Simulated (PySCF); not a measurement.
Gas-phase reaction: SiH3Cl + 2 SiH2F → SiHCl + F2 + 2 SiH3

Computed with PySCF and rigid-rotor harmonic-oscillator thermochemistry at 1 bar. † marks an energy on the PBE0/def2-TZVP geometry and frequencies; other levels use their own. CCSD(T) freezes the core. 6-31G* has spherical d functions here. Open shells (unrestricted): SiH2F (multiplicity 2), SiH3 (multiplicity 2); the rest are closed-shell singlets. B3LYP is the form with VWN-RPA correlation. SiH2F, SiHCl: computed as isolated molecules; such fragments, hydroxides, amides, oligomers or adducts are transient or little studied in the gas. CCSD(T) isn't extrapolated to the basis-set limit; its ΔH°(298 K) is 871.1 kJ in def2-SVP and 934.5 kJ in def2-TZVPP. The harmonic model lacks anharmonicity and excited electronic states, which grow with temperature; levels with a mode under 35 cm⁻¹ are left out.

ΔH° and ΔS° at 298 K: B3LYP/6-31G* 877 kJ, 137 J/K; B3LYP/def2-TZVP† 928 kJ, 137 J/K; BLYP/def2-TZVP† 886 kJ, 137 J/K; CCSD(T)/def2-SVP† 871 kJ, 137 J/K.

Problem. With the heat capacities included, give log10 K (1 bar) at 500, 1400, 1600, 1800, 2000 K from B3LYP/6-31G*, B3LYP/def2-TZVP†, BLYP/def2-TZVP†, CCSD(T)/def2-SVP†.

Solution. 
```json
[
 {"T (K)": "500", "B3LYP/6-31G*": "-84.4", "B3LYP/def2-TZVP†": "-89.7", "BLYP/def2-TZVP†": "-85.3", "CCSD(T)/def2-SVP†": "-83.8"},
 {"T (K)": "1400", "B3LYP/6-31G*": "-25.5", "B3LYP/def2-TZVP†": "-27.4", "BLYP/def2-TZVP†": "-25.9", "CCSD(T)/def2-SVP†": "-25.3"},
 {"T (K)": "1600", "B3LYP/6-31G*": "-21.4", "B3LYP/def2-TZVP†": "-23.1", "BLYP/def2-TZVP†": "-21.8", "CCSD(T)/def2-SVP†": "-21.3"},
 {"T (K)": "1800", "B3LYP/6-31G*": "-18.3", "B3LYP/def2-TZVP†": "-19.8", "BLYP/def2-TZVP†": "-18.6", "CCSD(T)/def2-SVP†": "-18.2"},
 {"T (K)": "2000", "B3LYP/6-31G*": "-15.8", "B3LYP/def2-TZVP†": "-17.1", "BLYP/def2-TZVP†": "-16.1", "CCSD(T)/def2-SVP†": "-15.7"}
]
```
